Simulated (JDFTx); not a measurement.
CaPb(100) slab cut from bulk CaPb (space group P4/mmm, indices of the conventional cell, lattice of the Materials Project entry mp-20034, not re-optimised): 3 atoms in 3 planes, a 1x1 cell of 16.50 Å² (|a| = 3.567, |b| = 4.628 Å), 3.4 Å between the outermost planes, Pb outermost, slab composition CaPb2, cell height 19.6 Å, 6×6×1 k mesh, Fermi smearing 0.01 Ha, no spin polarisation. Whether this polymorph is the ambient one wasn't checked.

Profiles through the double layer of this slab, charged, in CANDLE, water, 0.5 M NaF; PBE, GBRV ultrasoft potentials, plane waves to 20/100 Ha, JDFTx (a modified build). z is the height above the outermost atoms, φ the plane-averaged electrostatic potential energy of an electron (zero in the bulk liquid), ρ_b the bound charge of solvent and ions, s the cavity shape function (0 in the solid, 1 in the liquid).

| z (Å) | n (e/Å³) | s | φ (eV) | ρ_b (10⁻³ e/Å³) |
|---|---|---|---|---|
| 0.85 | 0.1486 | 0.00 | -1.454 | -0.08 |
| 1.32 | 0.0413 | 0.00 | -0.906 | -0.53 |
| 1.79 | 0.0120 | 0.01 | -0.250 | -2.35 |
| 2.25 | 0.0034 | 0.11 | -0.038 | -0.92 |
| 2.72 | 0.0010 | 0.35 | -0.017 | 0.65 |
| 3.19 | 0.0003 | 0.64 | -0.013 | 0.28 |
| 3.65 | 0.0001 | 0.88 | -0.011 | 0.08 |
| 4.12 | 0.0000 | 0.99 | -0.010 | 0.02 |
| 4.59 | 0.0000 | 1.00 | -0.009 | 0.01 |
| 5.05 | 0.0000 | 1.00 | -0.008 | 0.00 |
| 5.52 | 0.0000 | 1.00 | -0.007 | 0.00 |
| 5.99 | 0.0000 | 1.00 | -0.006 | 0.00 |
| 6.45 | 0.0000 | 1.00 | -0.006 | 0.00 |
| 6.92 | 0.0000 | 1.00 | -0.005 | 0.00 |
| 7.39 | 0.0000 | 1.00 | -0.005 | 0.00 |
| 7.85 | 0.0000 | 1.00 | -0.004 | 0.00 |

### Question
Is the electrode positively or negatively charged, and roughly by how much?

### Answer
Positively: σ = 2.2 μC/cm² per face. The liquid's bound charge is of the opposite sign overall, and far from the surface φ decays with the screening length (4.3 Å).
